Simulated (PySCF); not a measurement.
Gas-phase reaction: SiO(OH)₂ → SiO₂ + H₂O

Computed with PySCF and rigid-rotor harmonic-oscillator thermochemistry at 1 bar. † marks an energy on the PBE0/def2-TZVP geometry and frequencies; other levels use their own. CCSD(T) freezes the core. 6-31G* has spherical d functions here. All species are closed-shell singlets. B3LYP is the form with VWN-RPA correlation. SiO(OH)₂: computed as isolated molecules; such fragments, hydroxides, amides, oligomers or adducts are transient or little studied in the gas. CCSD(T) isn't extrapolated to the basis-set limit; its ΔH°(298 K) is 267.9 kJ in def2-SVP and 287.1 kJ in def2-TZVPP. The harmonic model lacks anharmonicity and excited electronic states, which grow with temperature; levels with a mode under 35 cm⁻¹ are left out. Internal rotation in SiO(OH)₂ is treated as a harmonic vibration of one conformer, which makes the entropy rough. Warning, large T1 diagnostic: SiO₂ (CCSD(T)/def2-SVP†).

ΔH° and ΔS° at 298 K: B3LYP/6-31G* 285 kJ, 129 J/K; CCSD(T)/def2-SVP† 268 kJ, 128 J/K; HF/6-31G* 329 kJ, 130 J/K; M06-2X/def2-TZVP† 318 kJ, 128 J/K.

Task: With the heat capacities included, give log10 K (1 bar) at 500, 1200, 1800, 2000, 2500 K from B3LYP/6-31G*, CCSD(T)/def2-SVP†, HF/6-31G*, M06-2X/def2-TZVP†.

Result: 
```tsv
T (K)	B3LYP/6-31G*	CCSD(T)/def2-SVP†	HF/6-31G*	M06-2X/def2-TZVP†
500	-23.1	-21.3	-27.6	-26.5
1200	-5.9	-5.1	-7.7	-7.3
1800	-1.9	-1.4	-3.1	-2.9
2000	-1.1	-0.7	-2.2	-2.0
2500	0.2	0.6	-0.6	-0.5
```
